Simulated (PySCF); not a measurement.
Gas-phase reaction: 2 (CH3)3SiF + C2H2 (acetylene) → 2 SiH2F + 2 C4H8 (trans-2-butene)

Energies from PySCF, thermal terms from the rigid-rotor harmonic-oscillator model, ideal gas at 1 bar. † marks an energy on the PBE0/def2-TZVP geometry and frequencies; other levels use their own. Open shells (unrestricted): SiH2F (multiplicity 2); the rest are closed-shell singlets. B3LYP is the form with VWN-RPA correlation. SiH2F: computed as isolated molecules; such fragments, hydroxides, amides, oligomers or adducts are transient or little studied in the gas.

r2SCAN/def2-TZVP† gives ΔH°(298 K) = 490 kJ.

### Question
What do ωB97M-V/def2-TZVP†, PBE/def2-SVP, B3LYP/def2-TZVP† give?

### Answer
ωB97M-V/def2-TZVP†: 534 kJ; PBE/def2-SVP: 434 kJ; B3LYP/def2-TZVP†: 462 kJ. For scale, ΔH°(298 K) is 490 kJ at this level, 534 kJ at ωB97M-V/def2-TZVP†, and runs from 146 to 534 kJ over the 18 levels computed.
